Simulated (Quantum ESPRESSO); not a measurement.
Output of a Quantum ESPRESSO run (abridged):

```
     G-vector sticks info
     --------------------
     sticks:   dense  smooth     PW     G-vecs:    dense   smooth      PW
     Sum        3817    1917    521               178299    63183    9021

     bravais-lattice index     =            0
     lattice parameter (alat)  =      12.2711  a.u.
     unit-cell volume          =    1846.2706 (a.u.)^3
     number of atoms/cell      =           14
     number of atomic types    =            2
     number of electrons       =       132.00
     number of Kohn-Sham states=           79
     kinetic-energy cutoff     =      40.0000  Ry
     charge density cutoff     =     320.0000  Ry
     scf convergence threshold =      1.0E-09
     mixing beta               =       0.7000
     number of iterations used =            8  plain     mixing
     Exchange-correlation= SLA  PW   PSX  PSC
                           (   1   4  10   8   0   0   0)

     crystal axes: (cart. coord. in units of alat)
               a(1) = (   0.715234   0.412941   0.563844 )
               a(2) = (  -0.715234   0.412941   0.563844 )
               a(3) = (   0.000000  -0.825881   0.563844 )

     reciprocal axes: (cart. coord. in units 2 pi/alat)
               b(1) = (  0.699072  0.403609  0.591180 )
               b(2) = ( -0.699072  0.403609  0.591180 )
               b(3) = (  0.000000 -0.807219  0.591180 )

     ./mo_pbesol_v1.uspp.F.UPF
     Pseudo is Ultrasoft + core correction, Zval = 14.0
     Using radial grid of  889 points,  6 beta functions with:
     Q(r) pseudized with  6 coefficients,  rinner =    1.000   1.000   1.000
                                                       1.000   1.000

     ./s_pbesol_v1.4.uspp.F.UPF
     Pseudo is Ultrasoft + core correction, Zval =  6.0
     Using radial grid of  907 points,  6 beta functions with:
     Q(r) pseudized with  8 coefficients,  rinner =    1.300   1.300   1.300
   [... lines left out ...]
        k(    2) = (   0.0000000  -0.2690729   0.1970600), wk =   0.1481481
        k(    3) = (  -0.2330239  -0.1345364   0.3941200), wk =   0.1481481
        k(    4) = (  -0.2330239   0.4036093  -0.0000000), wk =   0.1481481
        k(    5) = (   0.0000000   0.0000000   0.5911799), wk =   0.1481481
        k(    6) = (   0.0000000   0.5381457   0.1970600), wk =   0.1481481
        k(    7) = (   0.2330239   0.1345364   0.1970600), wk =   0.1481481
        k(    8) = (  -0.2330239   0.1345364   0.1970600), wk =   0.1481481
        k(    9) = (  -0.2330239   0.1345364  -0.3941200), wk =   0.1481481
        k(   10) = (   0.0000000   0.2690729   0.3941200), wk =   0.1481481
        k(   11) = (  -0.2330239  -0.4036093   0.0000000), wk =   0.1481481
        k(   12) = (   0.4660479   0.0000000  -0.0000000), wk =   0.1481481
        k(   13) = (  -0.4660479  -0.2690729   0.1970600), wk =   0.1481481
        k(   14) = (   0.4660479  -0.2690729   0.1970600), wk =   0.1481481

     Dense  grid:   178299 G-vectors     FFT dimensions: (  72,  72,  72)

     Smooth grid:    63183 G-vectors     FFT dimensions: (  50,  50,  50)

     Initial potential from superposition of free atoms

     starting charge     131.9939, renormalised to     132.0000
     Self-consistent Calculation

     iteration #  1     ecut=    40.00 Ry     beta= 0.70
     Davidson diagonalization with overlap

---- Real-time Memory Report at c_bands before calling an iterative solver
           619 MiB given to the printing process from OS
           263 MiB allocation reported by mallinfo(arena+hblkhd)
------------------
     ethr =  1.00E-02,  avg # of iterations =  2.0

     Threshold (ethr) on eigenvalues was too large:
     Diagonalizing with lowered threshold

     Davidson diagonalization with overlap

---- Real-time Memory Report at c_bands before calling an iterative solver
           791 MiB given to the printing process from OS
           273 MiB allocation reported by mallinfo(arena+hblkhd)
------------------
     ethr =  7.97E-04,  avg # of iterations =  2.0

     total energy              =   -1028.20311914 Ry
     estimated scf accuracy    <       1.12413838 Ry

     iteration #  2     ecut=    40.00 Ry     beta= 0.70
     Davidson diagonalization with overlap

   [... lines left out ...]
------------------
     ethr =  8.52E-04,  avg # of iterations =  4.0

     total energy              =   -1028.55745767 Ry
     estimated scf accuracy    <       1.71684011 Ry

   [... 15 blocks of this kind left out ...]

     iteration # 19     ecut=    40.00 Ry     beta= 0.70
     Davidson diagonalization with overlap

---- Real-time Memory Report at c_bands before calling an iterative solver
           815 MiB given to the printing process from OS
           278 MiB allocation reported by mallinfo(arena+hblkhd)
------------------
     ethr =  8.46E-12,  avg # of iterations =  2.9

     total energy              =   -1028.80378967 Ry
     estimated scf accuracy    <          1.2E-09 Ry

     iteration # 20     ecut=    40.00 Ry     beta= 0.70
     Davidson diagonalization with overlap

---- Real-time Memory Report at c_bands before calling an iterative solver
           815 MiB given to the printing process from OS
           278 MiB allocation reported by mallinfo(arena+hblkhd)
------------------
     ethr =  9.43E-13,  avg # of iterations =  4.6
     End of self-consistent calculation

          k = 0.0000 0.0000 0.0000 (  7945 PWs)   bands (ev):

   -50.7078 -50.6674 -50.5775 -50.5737 -50.5277 -50.4555 -25.2033 -25.1640
   -25.0766 -25.0554 -25.0444 -25.0088 -24.9328 -24.8241 -24.7685 -24.7209
   -24.6799 -24.6043 -24.5836 -24.5483 -24.5137 -24.4966 -24.4537 -24.3944
    -4.2098  -3.1003  -3.0618  -3.0462  -2.7589  -2.6780  -2.4738  -2.1983
     3.8554   3.9431   4.4900   4.6228   4.9457   4.9963   5.2428   5.3747
     5.4920   5.5665   5.7079   5.8589   5.9731   6.0743   6.1287   6.2248
     6.2853   6.5332   6.6268   6.8268   7.1836   7.3704   7.6498   7.7919
     8.0886   8.5341   8.7876   9.1129   9.2329   9.8660  10.0269  10.1315
    10.2686  10.4870  11.1405  11.2881  11.4167  11.7954  11.8275  12.0904
    12.2189  12.3291  12.4343  12.5587  12.7092  12.9835  13.0213

     occupation numbers
     1.0000   1.0000   1.0000   1.0000   1.0000   1.0000   1.0000   1.0000
     1.0000   1.0000   1.0000   1.0000   1.0000   1.0000   1.0000   1.0000
     1.0000   1.0000   1.0000   1.0000   1.0000   1.0000   1.0000   1.0000
     1.0000   1.0000   1.0000   1.0000   1.0000   1.0000   1.0000   1.0000
     1.0000   1.0000   1.0000   1.0000   1.0000   1.0000   1.0000   1.0000
     1.0000   1.0000   1.0000   1.0000   1.0000   1.0000   1.0000   1.0000
     1.0000   1.0000   1.0000   1.0000   1.0000   1.0000   1.0000   1.0000
     1.0000   1.0000   1.0000   1.0000   1.0000   1.0000   1.0000   1.0000
     1.0000   0.0231   0.0000   0.0000   0.0000   0.0000   0.0000   0.0000
     0.0000   0.0000   0.0000   0.0000   0.0000   0.0000   0.0000

          k = 0.0000-0.2691 0.1971 (  7880 PWs)   bands (ev):

   -50.7061 -50.6680 -50.5809 -50.5743 -50.5250 -50.4553 -25.2035 -25.1607
   -25.0865 -25.0624 -25.0270 -24.9908 -24.9401 -24.8323 -24.7669 -24.7332
   -24.6793 -24.6244 -24.5726 -24.5391 -24.5134 -24.4869 -24.4592 -24.3951
    -4.0574  -3.2398  -3.1146  -3.0055  -2.7736  -2.6969  -2.4573  -2.2376
     3.9298   4.1100   4.3454   4.5871   4.7853   4.9909   5.1055   5.2353
     5.3265   5.6532   5.7867   5.8678   6.0405   6.1710   6.2186   6.3782
   [... lines left out ...]
     the Fermi energy is    10.4165 ev
!    total energy              =   -1028.80378967 Ry
   [... lines left out ...]
     atom    2 type  1   force =    -0.03717039    0.00297671   -0.03694225
     atom    3 type  1   force =    -0.02125051   -0.01014586    0.12121424
     atom    4 type  1   force =     0.00838941   -0.05407491   -0.03086949
     atom    5 type  1   force =    -0.02461076    0.06610130   -0.05839407
     atom    6 type  1   force =    -0.05294406    0.05650937   -0.04266886
     atom    7 type  2   force =     0.03262049    0.03431641    0.01371735
     atom    8 type  2   force =    -0.00159313    0.00956962    0.04655500
     atom    9 type  2   force =     0.02676598   -0.12224686   -0.02907906
     atom   10 type  2   force =     0.01265553   -0.02336639   -0.02095765
     atom   11 type  2   force =     0.03216630    0.04437303   -0.00129262
     atom   12 type  2   force =     0.02335638   -0.02983091    0.01888386
     atom   13 type  2   force =     0.04002947    0.07474802   -0.07397450
     atom   14 type  2   force =     0.02203188    0.00069007    0.07711399

     Total force =     0.301299     Total SCF correction =     0.000071

          total   stress  (Ry/bohr**3)                   (kbar)     P=        4.09
  -0.00010336   0.00012948   0.00005943          -15.21       19.05        8.74
   0.00012948   0.00005320  -0.00010752           19.05        7.83      -15.82
   0.00005943  -0.00010752   0.00013348            8.74      -15.82       19.63

   JOB DONE.
```

Q: Write an input that gives this output.

A: Other spellings and defaults could give the same log, and not every line can be read from it. The input that was run (DFT, PBEsol, plane waves, GBRV 1.5 ultrasoft (PBESOL) pseudopotentials):

```fortran
&CONTROL
  calculation = 'scf'
  prefix = 'run'
  outdir = './tmp'
  pseudo_dir = './'
  verbosity = 'high'
  tprnfor = .true.
  tstress = .true.
/
&SYSTEM
  ibrav = 0
  celldm(1) = 12.271087905
  nat = 14
  ntyp = 2
  ecutwfc = 40
  ecutrho = 320
  occupations = 'smearing'
  smearing = 'gauss'
  degauss = 0.0036749
/
&ELECTRONS
  conv_thr = 1.0d-9
/
ATOMIC_SPECIES
Mo    95.9500  mo_pbesol_v1.uspp.F.UPF
S     32.0600  s_pbesol_v1.4.uspp.F.UPF
ATOMIC_POSITIONS {bohr}
Mo   -1.198897316    2.788608524    8.066473092
Mo    1.395074131   -2.678416526   12.791486644
Mo   -1.773270941   -2.498565307    7.809176951
Mo    1.645666489    2.632213516   12.672916068
Mo    3.042847028   -0.335876319    8.256828094
Mo   -2.807491022    0.109249494   12.631568239
S    -5.277377474    0.250767112    8.691263984
S     5.311431072   -0.451277430   11.950166246
S     2.144305963   -4.432063452    8.790053193
S    -2.301830187    4.840350497   12.236937246
S     2.894433019    4.202001044    8.659934839
S    -2.989467134   -4.298298696   11.997588940
S    -0.022845752   -0.240465432    4.804893185
S    -0.062569099    0.111778042   15.939318505
K_POINTS {automatic}
3 3 3  0 0 0
CELL_PARAMETERS {alat}
   0.715234116     0.412940623     0.563844129
  -0.715234116     0.412940623     0.563844129
   0.000000000    -0.825881246     0.563844129
```

The starting cell comes from a database of computed structures (which also holds hypothetical and non-ambient phases and stackings), without a prior relaxation at this level. Its atoms were displaced at random from the sites of space group no. 148. Spin polarisation is off. Forces in this geometry exceed 1 eV/Å.
